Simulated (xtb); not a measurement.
H4Si2, charge +1, doublet, from a rough starting geometry (a state made from the parent by changing its charge; the spin is typed, not shown lowest); GFN2-xTB (xtb).

xtb was given this input:
```
$ xtb mol.xyz --gfn 2 --chrg 1 --uhf 1 --opt vtight --json

# file mol.xyz
6

Si    -1.08177825    -0.00503070    -0.04091491
Si     1.05883804     0.07388496     0.09207446
H     -1.90731076     1.07556954    -0.08086577
H     -1.88434630    -1.21116099     0.04566250
H      1.97346533    -1.13802158     0.10971796
H      1.86144278     1.24239286    -0.03997475
```

### Question
What does xtb print? Leave out banner, timings and long lists.

### Answer

```
   ID    Z sym.   atoms
    1   14 Si     1, 2
    2    1 H      3-6

           -------------------------------------------------
          |                Calculation Setup                |
           -------------------------------------------------

           -------------------------------------------------
          |                 G F N 2 - x T B                 |
           -------------------------------------------------

          ...................................................
          :                      SETUP                      :
          :.................................................:
          :  # basis functions                  24          :
          :  # atomic orbitals                  22          :
          :  # shells                           10          :
          :  # electrons                        11          :
          :  max. iterations                   250          :
          :  Hamiltonian                  GFN2-xTB          :
          :  restarted?                      false          :
          :  GBSA solvation                  false          :
          :  PC potential                    false          :
          :  electronic temp.          300.0000000     K    :
          :  accuracy                    1.0000000          :
          :  -> integral cutoff          0.2500000E+02      :
          :  -> integral neglect         0.1000000E-07      :
          :  -> SCF convergence          0.1000000E-05 Eh   :
          :  -> wf. convergence          0.1000000E-03 e    :
          :  Broyden damping             0.4000000          :
          :  net charge                          1          :
          :  unpaired electrons                  1          :
          ...................................................

 iter      E             dE          RMSdq      gap      omega  full diag
   1     -5.0526690 -0.505267E+01  0.134E+01    1.52       0.0  T
   2     -5.0804043 -0.277352E-01  0.958E+00    1.53       1.0  T
   3     -5.0702376  0.101666E-01  0.226E+00    1.66       1.0  T
   4     -5.0629225  0.731513E-02  0.240E+00    1.69       1.0  T
   5     -5.0825224 -0.195999E-01  0.509E-01    1.60       1.0  T
   6     -5.0826092 -0.867993E-04  0.267E-01    1.60       1.0  T
   7     -5.0826257 -0.164975E-04  0.771E-02    1.59       1.0  T
   8     -5.0826281 -0.245065E-05  0.371E-02    1.59       1.1  T
   9     -5.0826286 -0.482871E-06  0.995E-03    1.59       4.1  T
  10     -5.0826287 -0.538809E-07  0.439E-03    1.59       9.3  T
  11     -5.0826287 -0.954914E-08  0.190E-03    1.59      21.4  T
  12     -5.0826287 -0.213711E-08  0.443E-04    1.59      92.3  T
  13     -5.0826287 -0.234426E-09  0.651E-05    1.59     627.5  T

   *** convergence criteria satisfied after 13 iterations ***

         :::::::::::::::::::::::::::::::::::::::::::::::::::::
         ::                     SUMMARY                     ::
         :::::::::::::::::::::::::::::::::::::::::::::::::::::
         :: total energy              -5.007940326298 Eh    ::
         :: gradient norm              0.098305269990 Eh/a0 ::
         :: HOMO-LUMO gap              1.594602849624 eV    ::
         ::.................................................::
         :: SCC energy                -5.082628319146 Eh    ::
         :: -> isotropic ES            0.119152153592 Eh    ::
         :: -> anisotropic ES         -0.015405292996 Eh    ::
         :: -> anisotropic XC         -0.007855156482 Eh    ::
         :: -> dispersion             -0.002437145250 Eh    ::
         :: repulsion energy           0.074687992848 Eh    ::
         :: add. restraining           0.000000000000 Eh    ::
         :: total charge               1.000000000000 e     ::
         :::::::::::::::::::::::::::::::::::::::::::::::::::::

      -----------------------------------------------------------
     |                   =====================                   |
     |                        A N C O P T                        |
     |                   =====================                   |
     |               Approximate Normal Coordinate               |
     |                Rational Function Optimizer                |
      -----------------------------------------------------------
      -----------------------------------------------------------
     |                   =====================                   |
     |                        A N C O P T                        |
     |                   =====================                   |
     |               Approximate Normal Coordinate               |
     |                Rational Function Optimizer                |
      -----------------------------------------------------------

          ...................................................
          :                      SETUP                      :
          :.................................................:
          :   optimization level         verytight          :
          :   max. optcycles                   200          :
          :   ANC micro-cycles                  20          :
          :   degrees of freedom                12          :
          :.................................................:
          :   RF solver                   davidson          :
          :   write xtbopt.log                true          :
          :   linear?                        false          :
          :   energy convergence         0.1000000E-06 Eh   :
          :   grad. convergence          0.2000000E-03 Eh/α :
          :   maxmium RF displ.          1.0000000          :
          :   Hlow (freq-cutoff)         0.1000000E-01      :
          :   Hmax (freq-cutoff)         5.0000000          :
          :   S6 in model hess.         20.0000000          :
          ...................................................

generating ANC from exact Hessian ...
Using Lindh-Hessian (1995)
 Shifting diagonal of input Hessian by    1.0299182020300748E-002
[...]
 * total energy  :    -5.0198549 Eh     change       -0.4194496E-06 Eh
 * total energy  :    -5.0198553 Eh     change       -0.3784730E-06 Eh
 * total energy  :    -5.0198557 Eh     change       -0.3684557E-06 Eh
 * total energy  :    -5.0198560 Eh     change       -0.3881947E-06 Eh
 * total energy  :    -5.0198564 Eh     change       -0.4085303E-06 Eh
 * total energy  :    -5.0198569 Eh     change       -0.4141580E-06 Eh
 * total energy  :    -5.0196771 Eh     change        0.1797649E-03 Eh
 * total energy  :    -5.0198539 Eh     change       -0.1767819E-03 Eh
 * total energy  :    -5.0198710 Eh     change       -0.1710475E-04 Eh
 * total energy  :    -5.0198758 Eh     change       -0.4822454E-05 Eh
 * total energy  :    -5.0198755 Eh     change        0.3572563E-06 Eh
 * total energy  :    -5.0198759 Eh     change       -0.4589860E-06 Eh
 * total energy  :    -5.0198759 Eh     change       -0.2124594E-08 Eh
   *** GEOMETRY OPTIMIZATION CONVERGED AFTER 28 ITERATIONS ***
[...]
          :  accuracy                    1.0000000          :
          :  -> integral cutoff          0.2500000E+02      :
          :  -> integral neglect         0.1000000E-07      :
          :  -> SCF convergence          0.1000000E-05 Eh   :
          :  -> wf. convergence          0.1000000E-03 e    :
          :  Broyden damping             0.4000000          :
          :  net charge                          1          :
          :  unpaired electrons                  1          :
          ...................................................

 iter      E             dE          RMSdq      gap      omega  full diag
   1     -5.0679819 -0.506798E+01  0.633E-05    1.39       0.0  T
   2     -5.0679819  0.237144E-12  0.400E-05    1.39    1019.4  T
   3     -5.0679819  0.625189E-11  0.563E-05    1.39     725.6  T

   *** convergence criteria satisfied after 3 iterations ***

         :::::::::::::::::::::::::::::::::::::::::::::::::::::
         ::                     SUMMARY                     ::
         :::::::::::::::::::::::::::::::::::::::::::::::::::::
         :: total energy              -5.019875913215 Eh    ::
         :: gradient norm              0.000022170020 Eh/a0 ::
         :: HOMO-LUMO gap              1.389557133061 eV    ::
         ::.................................................::
         :: SCC energy                -5.067981404154 Eh    ::
         :: -> isotropic ES            0.115889978899 Eh    ::
         :: -> anisotropic ES         -0.016742989009 Eh    ::
         :: -> anisotropic XC         -0.006757811045 Eh    ::
         :: -> dispersion             -0.002420894056 Eh    ::
         :: repulsion energy           0.048105490939 Eh    ::
         :: add. restraining           0.000000000000 Eh    ::
         :: total charge               1.000000000000 e     ::
         :::::::::::::::::::::::::::::::::::::::::::::::::::::

           -------------------------------------------------
          |                Property Printout                |
           -------------------------------------------------

    * Orbital Energies and Occupations

         #    Occupation            Energy/Eh            Energy/eV
      -------------------------------------------------------------
         1        2.0000           -0.9734345             -26.4885
         2        2.0000           -0.8356562             -22.7394
         3        2.0000           -0.6283784             -17.0990
         4        2.0000           -0.6231972             -16.9581
         5        2.0000           -0.6008895             -16.3510
         6        1.0000           -0.4999647             -13.6047 (HOMO)
         7                         -0.4488995             -12.2152 (LUMO)
         8                         -0.4389190             -11.9436
         9                         -0.4252815             -11.5725
        10                         -0.3837268             -10.4417
        11                         -0.3495588              -9.5120
        12                         -0.3274495              -8.9104
        13                         -0.3195419              -8.6952
        14                         -0.2841326              -7.7316
        15                         -0.2799591              -7.6181
        16                         -0.2592133              -7.0536
        17                         -0.1895672              -5.1584
       ...                                ...                  ...
        22                          0.8758184              23.8322
      -------------------------------------------------------------
                  HL-Gap            0.0510653 Eh            1.3896 eV
             Fermi-level           -0.5124296 Eh          -13.9439 eV

     #   Z          covCN         q      C6AA      α(0)
     1  14 Si       2.794     0.423   177.707    29.266
     2  14 Si       2.794     0.423   177.707    29.266
     3   1 H        0.919     0.038     2.473     2.459
     4   1 H        0.919     0.038     2.473     2.459
     5   1 H        0.919     0.038     2.473     2.459
     6   1 H        0.919     0.038     2.473     2.459

 Mol. C6AA /au·bohr⁶  :       1071.699270
 Mol. C8AA /au·bohr⁸  :      60769.330582
 Mol. α(0) /au        :         68.370445

Wiberg/Mayer (AO) data.
largest (>0.10) Wiberg bond orders for each atom

 ---------------------------------------------------------------------------
     #   Z sym  total        # sym  WBO       # sym  WBO       # sym  WBO
 ---------------------------------------------------------------------------
     1  14 Si   3.301 --     2 Si   1.414     3 H    0.873     4 H    0.873
     2  14 Si   3.301 --     1 Si   1.414     6 H    0.873     5 H    0.873
     3   1 H    0.999 --     1 Si   0.873
     4   1 H    0.999 --     1 Si   0.873
     5   1 H    0.999 --     2 Si   0.873
     6   1 H    0.999 --     2 Si   0.873
 ---------------------------------------------------------------------------

Topologies differ in total number of bonds
Writing topology from bond orders to xtbtopo.mol

molecular dipole:
                 x           y           z       tot (Debye)
 q only:        0.006       0.012       0.027
   full:        0.006       0.012       0.027       0.077
molecular quadrupole (traceless):
                xx          xy          yy          xz          yz          zz
 q only:        5.496       0.229      -2.140       0.184      -0.026      -3.355
  q+dip:        8.318       0.303      -1.726       0.313      -0.118      -6.592
   full:        4.934       0.225      -2.586       0.151       0.011      -2.348

optimized geometry written to: xtbopt.xyz

           -------------------------------------------------
          | TOTAL ENERGY               -5.019875913215 Eh   |
          | GRADIENT NORM               0.000022170020 Eh/α |
          | HOMO-LUMO GAP               1.389557133061 eV   |
           -------------------------------------------------

normal termination of xtb
```
